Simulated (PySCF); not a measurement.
Gas-phase reaction: 4 SiH₂ + H₂ = i-Si₄H₁₀

Computed with PySCF and rigid-rotor harmonic-oscillator thermochemistry at 1 bar. † marks an energy on the PBE0/def2-TZVP geometry and frequencies. MP2 freezes the core. All species are closed-shell singlets. MP2 isn't extrapolated to the basis-set limit.

M06-2X/def2-TZVP† gives ΔH°(298 K) = -911 kJ.

Q: What do MP2/def2-TZVPP†, PBE0/def2-SVP†, ωB97M-V/def2-TZVP† give?

A: MP2/def2-TZVPP†: -972 kJ; PBE0/def2-SVP†: -996 kJ; ωB97M-V/def2-TZVP†: -908 kJ. For scale, ΔH°(298 K) is -911 kJ at this level, -908 kJ at ωB97M-V/def2-TZVP†, and runs from -1080 to -831 kJ over the 17 levels computed.
